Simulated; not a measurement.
**MgS in Pm-3m**

Space group Pm-3m (No. 221); a = b = c = 3.275 Å, α = β = γ = 90.00°

```csv
atom,site,symmetry,x,y,z
Mg,1a,m-3m,0.0000,0.0000,0.0000
S,1b,m-3m,0.5000,0.5000,0.5000
```

Task: Decompose the zone-centre vibrations into irreducible representations and say which are IR or Raman active.

Result: Point group m-3m, 2 atoms in the primitive cell, 6 modes. Γ = 2T1u. Acoustic: T1u. IR active: T1u. Raman active: none. Silent: none. (Labels as in phonopy's character tables, standard setting.)

The structure was relaxed: PBE, not spin-polarised, no dispersion term. These elements were put into this structure type; it need not be a real phase. Worked out with spglib and pymatgen to 0.01 Å.
